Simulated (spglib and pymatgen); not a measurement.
RbHg3: hexagonal, a = 7.4288 Å, b = 7.4288 Å, c = 5.5239 Å, α = 90.00°, β = 90.00°, γ = 120.00°.

Task: Compute d for (321) and (-2 1 1) and their interplanar angle.

Result: d(321) = 1.426 Å, d(-2 1 1) = 3.082 Å, angle between normals 109.5°; both lie in the zone [1 -5 7].

Task: Give the spacings of the planes (2 -1 -1) and (-1 1 1) and the angle between them.

Result: d(2 -1 -1) = 3.082 Å, d(-1 1 1) = 4.191 Å, angle between normals 153.1°; both lie in the zone [0 -1 1].

Task: Compute d for (312) and (322) and their interplanar angle.

Result: d(312) = 1.499 Å, d(322) = 1.302 Å, angle between normals 9.5°; both lie in the zone [-2 0 3].

Structure: Materials Project mp-975170, relaxed with DFT. (spglib and pymatgen; tolerance 0.01 Å.)
